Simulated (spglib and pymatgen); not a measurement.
# Ba2PrNb(CuO4)2: one structure

Space group I4/mcm (No. 140); a = 5.652 Å, b = 5.652 Å, c = 24.512 Å, α = 90.00°, β = 90.00°, γ = 90.00°

```
atom  site  symmetry       x       y       z
----  ----  --------  ------  ------  ------
Ba      8g      2.mm  0.0000  0.5000  0.0985
Pr      4b      -42m  0.0000  0.5000  0.2500
Nb      4c     4/m..  0.0000  0.0000  0.0000
Cu      8f       4..  0.0000  0.0000  0.1794
O       8h      m.2m  0.2906  0.2094  0.0000
O       8f       4..  0.0000  0.0000  0.0816
O      16l       ..m  0.2484  0.2516  0.1867
```

Task: With the formal charges Ba +2, Pr +3, Nb +5, Cu +2, O -2, give the electrostatic site potentials and the Ewald energy per formula unit.

Result: Ewald energy -435.58 eV per Ba2PrNb(CuO4)2 (-42027 kJ/mol). Potentials: Ba (8g) -18.67 V, Pr (4b) -28.94 V, Nb (4c) -49.42 V, Cu (8f) -26.65 V, O (8h) 27.05 V, O (8f) 22.31 V, O (16l) 19.81 V (zero of potential: the cell average). This is the point-charge term alone, without repulsion, polarisation or covalency.

Structure: Materials Project mp-1228503, relaxed with DFT. Analysis: spglib and pymatgen, 0.01 Å.
